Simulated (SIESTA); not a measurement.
# A short convergence ladder for LiF (I4mm, 2 atoms in the cell)

```yaml
crystal:
  lattice:
    - [0.00000, 2.02104, 2.02104]
    - [2.02104, 0.00000, 2.02104]
    - [2.02104, 2.02104, 0.00000]
  atoms:
    - { symbol: Li, position: [0.01237, 0.01237, 0.98763] }
    - { symbol: F, position: [0.50000, 0.50000, 0.50000] }
```

Base method: GGA PBE, numerical atomic orbitals DZP, PseudoDojo PBE standard norm-conserving potentials (rewritten from UPF to PSML) run with SIESTA 5.4.2.

Base settings: XC.functional = GGA; XC.authors = PBE; potentials = PseudoDojo PBE standard; PAO.BasisSize = DZP; PAO.EnergyShift = 0.005 Ry; MeshCutoff = 300 Ry; kgrid.MonkhorstPack = 7 7 7; OccupationFunction = FD; ElectronicTemperature = 50 meV; PAO.Polarization.NonPerturbative = true.

**The width of Fermi-Dirac smearing**

The mesh stays at the base's, so the ladder's end is converged at best in this setting alone.

| ElectronicTemperature | free energy less the last step's (meV/atom) | pressure (GPa) |
|---|---|---|
| 1000 meV | -7.14 | 2.19 |
| 500 meV | -0.02 | 1.56 |
| 200 meV | 0.00 | 1.56 |
| 100 meV | 0.00 | 1.56 |
| 20 meV | 0.00 | 1.56 |

Widest ElectronicTemperature that holds the free energy within 5 meV/atom of the last step, with all finer ones: 500 meV; the step before is off by 7.1 meV/atom.

Widest ElectronicTemperature that holds the pressure within 0.2 GPa of the last step, with all finer ones: 500 meV; the step before is off by 0.63 GPa.

On the base run: the starting cell has typed, rounded lattice constants, without a prior relaxation at this level. Its lattice was rescaled by up to half a per cent. One atom was moved a little off its site on purpose. Values carry the incompleteness of an atom-centred basis.
